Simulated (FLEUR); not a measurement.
## TmTl: parallel and opposed starts

A self-consistent run ends on one state, which hangs on the start. Several orders of TmTl are started in FLEUR and their energies compared.

Program: FLEUR MaX-R8.1. Level of theory: PBE with U = 6.7 eV, J = 0.7 eV on Tm f; all-electron FLAPW, Dirac cores, scalar-relativistic bands. Results are calculated unless marked as measured.

Most raw output is cut from this account.

### Step 1. Set-up

Symmetry: Pm-3m, No. 221, cubic system. The conventional cell has a = 3.711 Å, b = 3.711 Å, c = 3.711 Å, α = 90.00°, β = 90.00°, γ = 90.00°. Nearest to Tm lie 8 Tl at 3.21 Å. Nearest to Tl lie 8 Tm at 3.21 Å. Farther neighbours are not listed.

### Step 2. Run 1 (ferro +)

The parallel start is the test of whether parallel moments hold. A Hubbard U acts on the open shell, since semilocal functionals spread its electrons too much.

The file n_mmp_mat seeds the f occupations with whole cubic orbitals by Hund's first rule, so that the U acts from the first pass. inpgen writes inp.xml from crystal.txt; cutoffs, mixing, functional, smearing and local orbitals are then set in the file. The k list default-1 (kpts.xml, not shown) is a Γ-centred 6×6×6 mesh; where the ranks do not divide the number of points, some are split in two of half the weight.

Input file inp.xml:

```
<?xml version="1.0" encoding="UTF-8" standalone="no"?>
<fleurInput fleurInputVersion="0.39">
   <comment>
      TmTl
   </comment>
   <calculationSetup>
      <cutoffs Kmax="3.6" Gmax="10.8" GmaxXC="10.8" numbands="0"/>
      <scfLoop itmax="130" minDistance="0.0001" maxIterBroyd="15" imix="Anderson" alpha="0.05" precondParam="0.0" spinf="2.0" sdNocoIR="T"/>
      <coreElectrons ctail="T" frcor="F" kcrel="0" coretail_lmax="0"/>
      <xcFunctional name="pbe" relativisticCorrections="F"/>
      <magnetism jspins="2"/>
      <soc l_soc="F" theta="0.0" phi="0.0" spav="F"/>
      <expertModes spex="0" secvar="F"/>
      <geometryOptimization l_f="F" forcealpha="1.0" forcemix="BFGS" epsdisp="0.00001" epsforce="0.00001"/>
      <ldaU l_linMix="F" mixParam="0.05" spinf="1.0"/>
   </calculationSetup>
   <cell>
      <bzIntegration valenceElectrons="36.0" mode="hist" fermiSmearingEnergy="0.00110248">
         <kPointListSelection listName="default-1"/>
         <xi:include xmlns:xi="http://www.w3.org/2001/XInclude" href="kpts.xml"> </xi:include>
      </bzIntegration>
      <xi:include xmlns:xi="http://www.w3.org/2001/XInclude" href="sym.xml"> </xi:include>
      <bulkLattice scale="1.0">
         <bravaisMatrix>
            <row-1>    7.0127736483905991     0.0000000000000000     0.0000000000000000</row-1>
            <row-2>    0.0000000000000000     7.0127736483905991     0.0000000000000000</row-2>
            <row-3>    0.0000000000000000     0.0000000000000000     7.0127736483905991</row-3>
         </bravaisMatrix>
      </bulkLattice>
   </cell>
   <atomSpecies>
      <species name="Thulium (T2.001" element="Tm" atomicNumber="69">
         <mtSphere radius="2.8" gridPoints="925" logIncrement="0.014"/>
         <atomicCutoffs lmax="10" lnonsphr="8"/>
         <electronConfig flipSpins="F">
            <coreConfig>(1s1/2) (2s1/2) (2p1/2) (2p3/2) (3s1/2) (3p1/2) (3p3/2) (4s1/2) (3d3/2) (3d5/2) (4p1/2) (4p3/2) (4d3/2) (4d5/2)</coreConfig>
            <valenceConfig>(5s1/2) (5p1/2) (5p3/2) (6s1/2) (4f5/2) (4f7/2)</valenceConfig>
            <stateOccupation state="(4f5/2)" spinUp="3.0" spinDown="2.5714285714286"/>
            <stateOccupation state="(4f7/2)" spinUp="4.0" spinDown="3.4285714285714"/>
         </electronConfig>
         <energyParameters s="6" p="6" d="5" f="4"/>
         <ldaU l="3" U="6.7" J="0.7" l_amf="F"/>
         <lo type="SCLO" l="0" n="5" eDeriv="0"/>
         <lo type="SCLO" l="1" n="5" eDeriv="0"/>
      </species>
      <species name="Thallium (Tl)" element="Tl" atomicNumber="81">
         <mtSphere radius="2.8" gridPoints="925" logIncrement="0.015"/>
         <atomicCutoffs lmax="10" lnonsphr="8"/>
         <electronConfig flipSpins="F">
            <coreConfig>(1s1/2) (2s1/2) (2p1/2) (2p3/2) (3s1/2) (3p1/2) (3p3/2) (4s1/2) (3d3/2) (3d5/2) (4p1/2) (4p3/2) (5s1/2) (4d3/2) (4d5/2) (4f5/2) (4f7/2) (5p1/2) (5p3/2)</coreConfig>
            <valenceConfig>(6s1/2) (5d3/2) (5d5/2) (6p1/2) (6p3/2)</valenceConfig>
            <stateOccupation state="(6p1/2)" spinUp="0.166667" spinDown="0.166667"/>
            <stateOccupation state="(6p3/2)" spinUp="0.333333" spinDown="0.333333"/>
         </electronConfig>
         <energyParameters s="6" p="6" d="6" f="5"/>
         <lo type="SCLO" l="2" n="5" eDeriv="0"/>
      </species>
   </atomSpecies>
   <atomGroups>
      <atomGroup species="Thulium (T2.001">
         <relPos label="                   1">1.000/2.000 1.000/2.000 1.000/2.000</relPos>
         <force calculate="T" relaxXYZ="TTT"/>
      </atomGroup>
      <atomGroup species="Thallium (Tl)">
         <relPos label="                   2">.0000000000 .0000000000 .0000000000</relPos>
         <force calculate="T" relaxXYZ="TTT"/>
      </atomGroup>
   </atomGroups>
   <output dos="F" band="F" slice="F">
      <bandDOS minEnergy="-.5*Htr" maxEnergy="0.5*Htr" sigma="0.015" storeEVData="T"/>
      <plotting iplot="0" polar="F">
         <plot TwoD="T" vec1="  1.0  0.0  0.0" vec2="  0.0  1.0  0.0" vec3="  0.0  0.0  1.0" zero="  0.0  0.0  0.0" file="plot"/>
      </plotting>
      <moessbauerParams electricFieldGradient="F" isomerShift="F" coreHyperfine="F" valenceHyperfine="F"/>
   </output>
</fleurInput>
```

Input file crystal.txt:

```
TmTl
&input film=F cartesian=F /
3.71100000000  0.00000000000  0.00000000000
0.00000000000  3.71100000000  0.00000000000
0.00000000000  0.00000000000  3.71100000000
1.8897261246
1.0 1.0 1.0

2
69 0.50000000000  0.50000000000  0.50000000000 : 2.001
81 0.00000000000  0.00000000000  0.00000000000

&kpt div1=6 div2=6 div3=6 gamma=T /
```

Started as:

```bash
OMP_NUM_THREADS=1 inpgen -f crystal.txt > inpgen.log  # inp.xml is then edited as shown
OMP_NUM_THREADS=1 mpirun -n 4 fleur_MPI > fleur.log
```

Wall time 27 s (4 MPI ranks of AMD EPYC 7R13 (Zen 3), shared host); peak memory 0.27 GiB.

Numbers from this step:

| Item | Value |
| --- | --- |
| free energy | -921677.1162 eV |
| program's band gap on this mesh (in a metal only a level spacing) | 3.20e-4 eV |
| magnetization | 1.145 μB |
| final state | ferromagnetic |
| largest moment | 1.178 μB |

After 33 cycles the largest moment stands at 1.18 μB.

### Step 3. Start 2: antiferro q=(1/2,1/2,1/2) +-

Reversing part of the moments tests the sign of the couplings between them.

This order needs a doubled cell of 4 atoms. The mesh is halved along the doubled vector, so that both cells sample the same points. The k list default-1 (kpts.xml, not shown) is a Γ-centred 3×6×6 mesh.

inp.xml: that of step 2 with these lines changed.

```diff
@@ -17,3 +17,3 @@
    <cell>
-      <bzIntegration valenceElectrons="36.0" mode="hist" fermiSmearingEnergy="0.00110248">
+      <bzIntegration valenceElectrons="72.0" mode="hist" fermiSmearingEnergy="0.00110248">
          <kPointListSelection listName="default-1"/>
@@ -24,5 +24,5 @@
          <bravaisMatrix>
-            <row-1>    7.0127736483905991     0.0000000000000000     0.0000000000000000</row-1>
-            <row-2>    0.0000000000000000     7.0127736483905991     0.0000000000000000</row-2>
-            <row-3>    0.0000000000000000     0.0000000000000000     7.0127736483905991</row-3>
+            <row-1>   14.0255472967811983     0.0000000000000000     0.0000000000000000</row-1>
+            <row-2>    7.0127736483905991     7.0127736483905991     0.0000000000000000</row-2>
+            <row-3>    7.0127736483905991     0.0000000000000000     7.0127736483905991</row-3>
          </bravaisMatrix>
@@ -39,2 +39,16 @@
             <stateOccupation state="(4f7/2)" spinUp="4.0" spinDown="3.4285714285714"/>
+         </electronConfig>
+         <energyParameters s="6" p="6" d="5" f="4"/>
+         <ldaU l="3" U="6.7" J="0.7" l_amf="F"/>
+         <lo type="SCLO" l="0" n="5" eDeriv="0"/>
+         <lo type="SCLO" l="1" n="5" eDeriv="0"/>
+      </species>
+      <species name="Thulium (T-2.001" element="Tm" atomicNumber="69">
+         <mtSphere radius="2.8" gridPoints="925" logIncrement="0.014"/>
+         <atomicCutoffs lmax="10" lnonsphr="8"/>
+         <electronConfig flipSpins="F">
+            <coreConfig>(1s1/2) (2s1/2) (2p1/2) (2p3/2) (3s1/2) (3p1/2) (3p3/2) (4s1/2) (3d3/2) (3d5/2) (4p1/2) (4p3/2) (4d3/2) (4d5/2)</coreConfig>
+            <valenceConfig>(5s1/2) (5p1/2) (5p3/2) (6s1/2) (4f5/2) (4f7/2)</valenceConfig>
+            <stateOccupation state="(4f5/2)" spinUp="2.5714285714286" spinDown="3.0"/>
+            <stateOccupation state="(4f7/2)" spinUp="3.4285714285714" spinDown="4.0"/>
          </electronConfig>
@@ -63,4 +77,9 @@
       </atomGroup>
+      <atomGroup species="Thulium (T-2.001">
+         <relPos label="                   2">.0000000000 1.000/2.000 1.000/2.000</relPos>
+         <force calculate="T" relaxXYZ="TTT"/>
+      </atomGroup>
       <atomGroup species="Thallium (Tl)">
-         <relPos label="                   2">.0000000000 .0000000000 .0000000000</relPos>
+         <relPos label="                   3">-1.000/4.000 .0000000000 .0000000000</relPos>
+         <relPos label="                   4">1.000/4.000 .0000000000 .0000000000</relPos>
          <force calculate="T" relaxXYZ="TTT"/>
```

Input file crystal.txt:

```
TmTl
&input film=F cartesian=F /
7.42200000000  0.00000000000  0.00000000000
3.71100000000  3.71100000000  0.00000000000
3.71100000000  0.00000000000  3.71100000000
1.8897261246
1.0 1.0 1.0

4
69 0.75000000000  0.50000000000  0.50000000000 : 2.001
69 0.25000000000  0.50000000000  0.50000000000 : -2.001
81 0.00000000000  0.00000000000  0.00000000000
81 0.50000000000  0.00000000000  0.00000000000

&kpt div1=3 div2=6 div3=6 gamma=T /
```

Run time: 81 s. Hardware: 4 MPI ranks; peak memory 0.39 GiB; 5.4 min of CPU time.

Spin moment in the muffin-tin sphere by atom:

```
atom  spin moment in the muffin-tin sphere (μB)
 Tm1                                       1.04
 Tm2                                      -1.04
 Tl3                                       0.00
 Tl4                                       0.00
```

This step gave:

```yaml
free_energy: -1843357.6903 eV
program_s_band_gap_on_this_mesh_in_a_metal_only_a_level_spacing: 1.47e-6 eV
magnetization: 0 μB
final_state: antiferromagnetic
```

It lies 1729 meV a seeded atom under the first start (under a U so large a difference can come mostly from another filling of the orbitals), and its largest moment is 1.04 μB against 1.18 μB.

### Step 4. Run 3 (antiferro q=(0,0,1/2) +-)

An opposed order shows whether neighbours prefer unlike signs.

The cell is doubled to 4 atoms to hold this order. The mesh is halved along the doubled vector, so that both cells sample the same points. The k list default-1 (kpts.xml, not shown) is a Γ-centred 6×6×3 mesh.

inp.xml: that of step 3 with these lines changed.

```diff
@@ -24,5 +24,5 @@
          <bravaisMatrix>
-            <row-1>   14.0255472967811983     0.0000000000000000     0.0000000000000000</row-1>
-            <row-2>    7.0127736483905991     7.0127736483905991     0.0000000000000000</row-2>
-            <row-3>    7.0127736483905991     0.0000000000000000     7.0127736483905991</row-3>
+            <row-1>    7.0127736483905991     0.0000000000000000     0.0000000000000000</row-1>
+            <row-2>    0.0000000000000000     7.0127736483905991     0.0000000000000000</row-2>
+            <row-3>    0.0000000000000000     0.0000000000000000    14.0255472967811983</row-3>
          </bravaisMatrix>
@@ -74,3 +74,3 @@
       <atomGroup species="Thulium (T2.001">
-         <relPos label="                   1">1.000/2.000 1.000/2.000 1.000/2.000</relPos>
+         <relPos label="                   1">1.000/2.000 1.000/2.000 .0000000000</relPos>
          <force calculate="T" relaxXYZ="TTT"/>
@@ -78,3 +78,3 @@
       <atomGroup species="Thulium (T-2.001">
-         <relPos label="                   2">.0000000000 1.000/2.000 1.000/2.000</relPos>
+         <relPos label="                   2">1.000/2.000 1.000/2.000 1.000/2.000</relPos>
          <force calculate="T" relaxXYZ="TTT"/>
@@ -82,4 +82,4 @@
       <atomGroup species="Thallium (Tl)">
-         <relPos label="                   3">-1.000/4.000 .0000000000 .0000000000</relPos>
-         <relPos label="                   4">1.000/4.000 .0000000000 .0000000000</relPos>
+         <relPos label="                   3">.0000000000 .0000000000 -1.000/4.000</relPos>
+         <relPos label="                   4">.0000000000 .0000000000 1.000/4.000</relPos>
          <force calculate="T" relaxXYZ="TTT"/>
```

Input file crystal.txt:

```
TmTl
&input film=F cartesian=F /
3.71100000000  0.00000000000  0.00000000000
0.00000000000  3.71100000000  0.00000000000
0.00000000000  0.00000000000  7.42200000000
1.8897261246
1.0 1.0 1.0

4
69 0.50000000000  0.50000000000  0.25000000000 : 2.001
69 0.50000000000  0.50000000000  0.75000000000 : -2.001
81 0.00000000000  0.00000000000  0.00000000000
81 0.00000000000  0.00000000000  0.50000000000

&kpt div1=6 div2=6 div3=3 gamma=T /
```

Wall time 99 s (4 MPI ranks); peak memory 0.39 GiB; 6.6 min of CPU time.

Spin moment in the muffin-tin sphere by atom:

```
atom  spin moment in the muffin-tin sphere (μB)
 Tm1                                       1.91
 Tm2                                      -1.91
 Tl3                                       0.00
 Tl4                                       0.00
```

Read from the output:

* free energy: -1843357.2526 eV
* program's band gap on this mesh (in a metal only a level spacing): 0.003609 eV
* magnetization: 0 μB
* final state: antiferromagnetic

It lies 1510 meV a seeded atom under the first start (under a U so large a difference can come mostly from another filling of the orbitals), and its largest moment is 1.91 μB against 1.18 μB.

### Step 5. Energies of the orders

Free energies are divided by the number of seeded atoms, so that cells of unlike size compare. Wavevectors q in the names are fractions of the primitive cell's reciprocal vectors.

Orders:

```
                       start        final state  typed order kept  energy over the lowest (meV a seeded atom)  largest sphere moment (μB)  net moment (μB a primitive cell)  mesh matched  CPU time (s)
                     ferro +      ferromagnetic               yes                                        1729                       1.178                             1.146           yes         105.9
antiferro q=(1/2,1/2,1/2) +-  antiferromagnetic               yes                                           0                       1.036                                 0           yes         322.8
    antiferro q=(0,0,1/2) +-  antiferromagnetic               yes                                       218.9                       1.912                                 0           yes         396.3
```

Eigenvalues of the occupation matrices of the first corrected atom:

```
                       start                       majority spin                       minority spin
                     ferro +  0.99 0.99 0.99 0.99 0.99 0.99 0.99  0.99 0.99 0.99 0.98 0.61 0.61 0.61
antiferro q=(1/2,1/2,1/2) +-  0.99 0.99 0.99 0.99 0.99 0.98 0.98  0.99 0.99 0.99 0.98 0.98 0.97 0.00
    antiferro q=(0,0,1/2) +-  1.00 1.00 1.00 1.00 1.00 1.00 1.00  1.00 1.00 1.00 1.00 1.00 0.08 0.08
```

### Step 6. Results

| Quantity | Value |
| --- | --- |
| moments, largest by run | 1.18, 1.04, 1.91 μB |
| spread of the energies | 1729 meV a seeded atom |

In words: No order can be named lowest. Under a U these runs seem to end in unlike orbital states: the occupations of the corrected shell differ between them, or their energies lie too far apart for exchange. The differences are then no exchange energies. Open f shells have many stationary orbital fillings, so the state need not be the lowest, and spin-only moments miss the orbital part.

[Logs and program files are shortened in this print: banners, set-up blocks, solver, clock and traceback lines can be left out without a mark of their own.]

[Logs are printed without paths, hosts, clocks, repeated set-up lines and the standing remarks that a program may print on its own settings, such as how far it seeks lower states.]

[Hosts, paths, dates, database ids (printed as entryN), source tags and the programs' standing remarks are cut or masked in the printed files.]

[Where a cell is said to come from a database of computed structures, the database is the Materials Project.]
